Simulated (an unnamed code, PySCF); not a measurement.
This singlet lies 1.51 eV below the relaxed triplet at the level frozen-core CCSD(T)/aug-cc-pVDZ // PBE0-D3(BJ)/def2-TZVPD (unnamed code).

## CAlFN, SMILES `N#[C][Al-][F]` (lower singlet) (charge -1, multiplicity 1)

These are PySCF with PBE0-D3(BJ)/def2-TZVPD values and carry that method's errors.

The HOMO is -0.79 eV. The total energy is -11837.24 eV and the cost is about 21 core-seconds (a rough figure).

```xyz
4

N     -2.0183    -0.3548    -0.0809
C     -0.9031    -0.0345    -0.0496
Al     0.9994     0.9147    -0.0251
F      1.9220    -0.5253     0.1208
```
Charge -1, spin multiplicity 1.
